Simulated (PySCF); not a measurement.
Gas-phase reaction: InCl2 ⇌ InCl + Cl

Computed with PySCF (xtb for GFN2) and rigid-rotor harmonic-oscillator thermochemistry at 1 bar. † marks an energy on the PBE0/def2-TZVP geometry and frequencies; other levels use their own. Open shells (unrestricted): InCl2 (multiplicity 2), Cl (multiplicity 2); the rest are closed-shell singlets. GFN2 has no spin-polarisation term. Spin-orbit splitting is ignored; it lowers the true energy and changes the entropy of Cl. In: scalar-relativistic def2 core potential, no spin-orbit coupling. InCl2: computed as isolated molecules; such fragments, hydroxides, amides, oligomers or adducts are transient or little studied in the gas.

PBE0/def2-SVP† gives ΔH°(298 K) = 185 kJ.

Task: What do r2SCAN/def2-TZVP†, GFN2-xTB, HF/def2-TZVP† give?

Result: r2SCAN/def2-TZVP†: 201 kJ; GFN2-xTB: 176 kJ; HF/def2-TZVP†: 138 kJ. For scale, ΔH°(298 K) is 185 kJ at this level, 188 kJ at ωB97M-V/def2-TZVP†, and runs from 138 to 233 kJ over the 18 levels computed.
